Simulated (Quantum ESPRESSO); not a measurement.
Nb2O5: field gradients at the nuclei

```xyz
7
Lattice="6.5037 -1.9294 0.0000 6.5037 1.9294 0.0000 -0.0588 0.0000 4.0182" Properties=species:S:1:pos:R:3 pbc="T T T"
Nb    11.0468     0.0000     3.7447
Nb     1.9019     0.0000     0.2735
O     11.0404     0.0000     1.9463
O      1.9083     0.0000     2.0719
O      0.0000     0.0000     0.0000
O      8.9111     0.0000     0.0218
O      4.0375     0.0000     3.9964
```
The geometry is a computed Materials Project entry, not a measured one. It is Nb2O5 in C2/m; whether this form has been observed was not checked. Stability against distortions was not tested. Forces on the atoms reach 0.51 eV/Å at this level. The run has no spin polarisation.

Convention: |Vzz| is the largest principal value, η_Q = (Vxx − Vyy)/Vzz, |C_Q| = |eQVzz/h|. Cores are frozen. Against all-electron runs on small test molecules, this scheme's |Vzz| missed by −2 to +6 % on O. Nb had no test against all-electron runs.

Quadrupole moments taken as inputs (sizes, barn, from the tables of PySCF and pymatgen): ⁹³Nb 0.32, ¹⁷O 0.0256.

Problem. What do the calculations give at each independent site (field gradients by a PBE PAW density (pw.x of a modified build of Quantum ESPRESSO, JTH datasets) with the all-electron reconstruction of Petrilli and co-workers, 22.5 Ha, k-mesh 6×6×6 through Γ)?

Solution. 
```csv
site,site symmetry,Vzz (10²¹ V/m²),η_Q,∣C_Q∣ (MHz)
"Nb (atoms 1, 2)",m,-8.28,0.16,64.1 (⁹³Nb)
"O1 (atoms 3, 4)",m,-0.96,0.51,0.60 (¹⁷O)
O2 (atom 5),2/m,-4.85,0.10,3.00 (¹⁷O)
"O3 (atoms 6, 7)",m,-5.20,0.54,3.22 (¹⁷O)
```
